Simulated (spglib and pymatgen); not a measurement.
Simulated powder pattern, Fe Kα, λ = 1.93735 Å (kinematic, ideal powder, no thermal factors, no anomalous dispersion; the 14 strongest lines at most, above 1 %, up to 2θ = 90°):

```json
[
 {"2θ (°)": "21.82", "I/Imax (%)": "100"},
 {"2θ (°)": "38.36", "I/Imax (%)": "99"},
 {"2θ (°)": "44.48", "I/Imax (%)": "14"},
 {"2θ (°)": "50.14", "I/Imax (%)": "56"},
 {"2θ (°)": "52.84", "I/Imax (%)": "27"},
 {"2θ (°)": "57.83", "I/Imax (%)": "30"},
 {"2θ (°)": "69.18", "I/Imax (%)": "5.6"},
 {"2θ (°)": "69.24", "I/Imax (%)": "20"},
 {"2θ (°)": "71.48", "I/Imax (%)": "14"},
 {"2θ (°)": "77.99", "I/Imax (%)": "8.5"},
 {"2θ (°)": "82.16", "I/Imax (%)": "11"}
]
```

Question: To which candidate does the pattern belong?
A) CaH3Pd, Pm-3m (No. 221), a = b = c = 3.7067 Å, α = β = γ = 90.00°
B) Li2H2Pd, I4/mmm (No. 139), a = b = 3.0789 Å, c = 10.2376 Å, α = β = γ = 90.00°
C) Na2H2Pd, I4/mmm (No. 139), a = b = 3.5258 Å, c = 11.2537 Å, α = β = γ = 90.00°
D) Li2PdO3, C2/m (No. 12), a = 5.1043 Å, b = 8.8329 Å, c = 5.0589 Å, α = γ = 90.00°, β = 109.63°

Answer: B, Li2H2Pd, I4/mmm (No. 139), a = b = 3.0789 Å, c = 10.2376 Å, α = β = γ = 90.00°

Other candidates: Li2PdO3, DFT-relaxed, Materials Project mp-760483; Na2H2Pd, DFT-relaxed, Materials Project mp-23954; CaH3Pd, DFT-relaxed, Materials Project mp-1207169.

Structure: Materials Project mp-644389, relaxed with DFT. (spglib and pymatgen; tolerance 0.01 Å.)
